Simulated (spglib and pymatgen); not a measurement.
**CsGdO₂ in P6₃/mmc**

```cif
data_Cs2Gd2O4
_chemical_formula_sum 'Cs2 Gd2 O4'
_space_group_name_H-M_alt 'P63/mmc'
_space_group_IT_number 194
_space_group_name_Hall '-P 6c 2c'
_cell_length_a 3.59105
_cell_length_b 3.59105
_cell_length_c 13.69860
_cell_angle_alpha 90.000
_cell_angle_beta 90.000
_cell_angle_gamma 120.000
loop_
_atom_site_label
_atom_site_type_symbol
_atom_site_symmetry_multiplicity
_atom_site_Wyckoff_symbol
_atom_site_fract_x
_atom_site_fract_y
_atom_site_fract_z
_atom_site_occupancy
Cs1 Cs 2 d 0.66667 0.33333 0.25000 1
Gd1 Gd 2 a 0.00000 0.00000 0.00000 1
O1 O 4 f 0.33333 0.66667 0.08341 1
```

Problem. Do the factor-group analysis of the Γ-point phonons.

Solution. Point group 6/mmm, 8 atoms in the primitive cell, 24 modes. Γ = A1g + 2B1g + E1g + 2E2g + 3A2u + 2B2u + 3E1u + 2E2u. Acoustic: A2u + E1u. IR active: 2A2u + 2E1u. Raman active: A1g + E1g + 2E2g. Silent: 2B1g + 2B2u + 2E2u. (Labels as in phonopy's character tables, standard setting.)

The structure is the DFT-relaxed one (GGA, GGA+U or r2SCAN) of Materials Project entry mp-755651. (spglib and pymatgen; tolerance 0.01 Å.)
